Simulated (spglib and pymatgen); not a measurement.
Space group I4/mmm (No. 139); a = b = 4.451 Å, c = 10.364 Å, α = β = γ = 90.00°

```json
[
 {"atom": "La", "site": "2a", "symmetry": "4/mmm", "x": "0.0000", "y": "0.0000", "z": "0.0000"},
 {"atom": "Ni", "site": "4d", "symmetry": "-4m2", "x": "0.0000", "y": "0.5000", "z": "0.2500"},
 {"atom": "Sn", "site": "4e", "symmetry": "4mm", "x": "0.0000", "y": "0.0000", "z": "0.3597"}
]
```

Do the factor-group analysis of the Γ-point phonons.

Point group 4/mmm, 5 atoms in the primitive cell, 15 modes. Γ = A1g + B1g + 2Eg + 3A2u + 3Eu. Acoustic: A2u + Eu. IR active: 2A2u + 2Eu. Raman active: A1g + B1g + 2Eg. Silent: none. (Labels as in phonopy's character tables, standard setting.)

Coordinates from mp-21080 of the Materials Project (computed, not measured). Analysis: spglib and pymatgen, 0.01 Å.
